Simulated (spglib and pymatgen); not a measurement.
# RbNa3Li12(SiO4)4: a form to analyse

A powder of RbNa₃Li₁₂(SiO₄)₄ is tetragonal.

Simulated powder pattern, Cu Kα, λ = 1.54184 Å (kinematic, ideal powder, no thermal factors, no anomalous dispersion; the 18 strongest lines at most, above 1 %, up to 2θ = 90°):

| 2θ (°) | I/Imax (%) |
|---|---|
| 16.14 | 22 |
| 22.88 | 90 |
| 25.64 | 29 |
| 28.08 | 9.7 |
| 32.59 | 9.3 |
| 36.58 | 54 |
| 38.39 | 100 |
| 43.59 | 9.6 |
| 45.17 | 9.1 |
| 46.69 | 6.5 |
| 52.70 | 22 |
| 55.48 | 5.2 |
| 56.81 | 6.5 |
| 58.05 | 11 |
| 60.73 | 5.5 |
| 67.06 | 31 |
| 70.60 | 11 |
| 82.23 | 8.8 |

Task: Assign Miller indices and find the cell.

Result: Centring I, a = 10.985 Å, b = 10.985 Å, c = 6.356 Å, α = 90.00°, β = 90.00°, γ = 90.00°. Lines: 16.14° (200), 22.88° (121)+(211), 25.64° (310)+(130), 28.08° (002), 32.59° (231)+(321), 36.58° (420)+(240), 38.39° (132)+(312), 43.59° (431)+(501), 45.17° (332), 46.69° (123)+(213), 52.70° (620)+(260), 55.48° (541)+(451), 56.81° (352)+(532), 58.05° (004), 60.73° (433)+(503), 67.06° (552)+(712), 70.60° (424)+(244), 82.23° (624)+(264). The structure behind the pattern has space group I4/m (No. 87); the lines alone need not fix it.

Coordinates from mp-17240 of the Materials Project (computed, not measured). Worked out with spglib and pymatgen to 0.01 Å.
